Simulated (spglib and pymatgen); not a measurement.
Here is the system:

```
LuH2
1.0
    0.00000     2.49459     2.49459
    2.49459     0.00000     2.49459
    2.49459     2.49459     0.00000
Lu H
1 2
Direct
  0.00000   0.00000   0.00000
  0.25000   0.25000   0.25000
  0.75000   0.75000   0.75000
```

Find the space group, the conventional cell and the occupied Wyckoff positions.

Cubic, point group m-3m, Pearson symbol cF12, fluorite structure; the primitive cell holds 3 atoms. Sites, in one of the equivalent choices of origin:

Space group Fm-3m (No. 225); a = 4.989 Å, b = 4.989 Å, c = 4.989 Å, α = 90.00°, β = 90.00°, γ = 90.00°

```tsv
atom	site	symmetry	x	y	z
Lu	4a	m-3m	0.0000	0.0000	0.0000
H	8c	-43m	0.2500	0.2500	0.2500
```

The structure is the DFT-relaxed one (GGA, GGA+U or r2SCAN) of Materials Project entry mp-24288. Analysis: spglib and pymatgen, 0.01 Å.
